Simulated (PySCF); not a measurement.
Gas-phase reaction: GeI4 + 2 Cl = GeCl2 + 2 I2

Energies from PySCF (xtb for GFN2), thermal terms from the rigid-rotor harmonic-oscillator model, ideal gas at 1 bar. † marks an energy on the PBE0/def2-TZVP geometry and frequencies; other levels use their own. MP2 freezes the core. Open shells (unrestricted): Cl (multiplicity 2, electronic degeneracy 6); the rest are closed-shell singlets. GFN2 has no spin-polarisation term. Spin-orbit splitting is ignored; it lowers the true energy and changes the entropy of Cl. B3LYP is the form with VWN-RPA correlation. I: scalar-relativistic def2 core potential, no spin-orbit coupling. Ge: all electrons, no relativistic terms. MP2 isn't extrapolated to the basis-set limit; its ΔH°(298 K) is -103.8 kJ in def2-SVP and -138.7 kJ in def2-TZVPP. The harmonic model lacks anharmonicity and excited electronic states, which grow with temperature; levels with a mode under 35 cm⁻¹ are left out. Soft modes under 120 cm⁻¹ make the harmonic entropy rough for GeI4.

ΔH° and ΔS° at 298 K: B3LYP/def2-TZVP† -237 kJ, 48 J/K; BLYP/def2-TZVP† -269 kJ, 48 J/K; GFN2-xTB -324 kJ, 44 J/K; MP2/def2-SVP† -104 kJ, 48 J/K; PBE/def2-TZVP† -249 kJ, 48 J/K; PBE0/def2-TZVP -207 kJ, 48 J/K.

Question: With the heat capacities included, give log10 K (1 bar) at 500, 600, 800, 1400, 2000 K from B3LYP/def2-TZVP†, BLYP/def2-TZVP†, GFN2-xTB, MP2/def2-SVP†, PBE/def2-TZVP†, PBE0/def2-TZVP.

Answer: 
```
T (K)  B3LYP/def2-TZVP†  BLYP/def2-TZVP†  GFN2-xTB  MP2/def2-SVP†  PBE/def2-TZVP†  PBE0/def2-TZVP
-----  ----------------  ---------------  --------  -------------  --------------  --------------
500                27.1             30.5      36.1           13.2            28.5            24.0
600                22.9             25.7      30.4           11.4            24.0            20.3
800                17.6             19.7      23.1            8.9            18.5            15.7
1400               10.6             11.8      13.7            5.7            11.1             9.5
2000                7.7              8.6       9.8            4.3             8.1             7.0
```
